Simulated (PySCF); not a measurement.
Gas-phase reaction: 2 Ge(CH3)4 + 3 GeH2 → 5 CH3GeH3 + 3 C

Method: PySCF energies plus ideal-gas RRHO corrections (1 bar). † marks an energy on the PBE0/def2-TZVP geometry and frequencies; other levels use their own. 6-31G* has spherical d functions here. Open shells (unrestricted): C (multiplicity 3); the rest are closed-shell singlets. Spin-orbit splitting is ignored; it lowers the true energy and changes the entropy of C. Ge: all electrons, no relativistic terms. GeH2: computed as isolated molecules; such fragments, hydroxides, amides, oligomers or adducts are transient or little studied in the gas.

M06-2X/def2-TZVP† gives ΔH°(298 K) = 1844 kJ.

Task: What do ωB97M-V/def2-TZVP†, PBE0/def2-SVP†, HF/6-31G* give?

Result: ωB97M-V/def2-TZVP†: 1821 kJ; PBE0/def2-SVP†: 1848 kJ; HF/6-31G*: 1215 kJ. For scale, ΔH°(298 K) is 1844 kJ at this level, 1821 kJ at ωB97M-V/def2-TZVP†, and runs from 1211 to 2589 kJ over the 18 levels computed.
